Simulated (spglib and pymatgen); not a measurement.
In₃S₄: one structure

```
CELL_PARAMETERS angstrom
      0.00000     5.52841     5.52841
      5.52841     0.00000     5.52841
      5.52841     5.52841     0.00000
ATOMIC_POSITIONS crystal
  In 0.75000 0.75000 0.75000
  In 0.50000 0.50000 0.50000
  In 0.62500 0.12500 0.12500
  In 0.12500 0.12500 0.62500
  In 0.12500 0.62500 0.12500
  In 0.12500 0.12500 0.12500
  S  0.90071 0.36643 0.36643
  S  0.88357 0.88357 0.34929
  S  0.36643 0.90071 0.36643
  S  0.88357 0.88357 0.88357
  S  0.36643 0.36643 0.36643
  S  0.88357 0.34929 0.88357
  S  0.36643 0.36643 0.90071
  S  0.34929 0.88357 0.88357
```

Task: Give the reciprocal lattice vectors (with 2π) and the volume of the Brillouin zone.

Result: rows in 1/Å:
```
-0.5683   0.5683   0.5683
 0.5683  -0.5683   0.5683
 0.5683   0.5683  -0.5683
```

Zone volume 0.7340 Å⁻³.

Task: How many irreducible k-points remain of a Γ-centred 4×4×4 mesh, with time reversal?

Result: 8 of 64.

Task: Which high-symmetry points and path would a band plot use?

Result: One answer among several that fit: the path of Hinuma et al. (seekpath, lattice type cF2): Γ–X, X–U, K–Γ, Γ–L, L–W, W–X.

| point | k1 | k2 | k3 |
|---|---|---|---|
| Γ | 0.0000 | 0.0000 | 0.0000 |
| X | 0.5000 | 0.0000 | 0.5000 |
| U | 0.6250 | 0.2500 | 0.6250 |
| K | 0.3750 | 0.3750 | 0.7500 |
| L | 0.5000 | 0.5000 | 0.5000 |
| W | 0.5000 | 0.2500 | 0.7500 |

The structure is the DFT-relaxed one (GGA, GGA+U or r2SCAN) of Materials Project entry mp-556597. By spglib and pymatgen, symprec 0.01 Å.
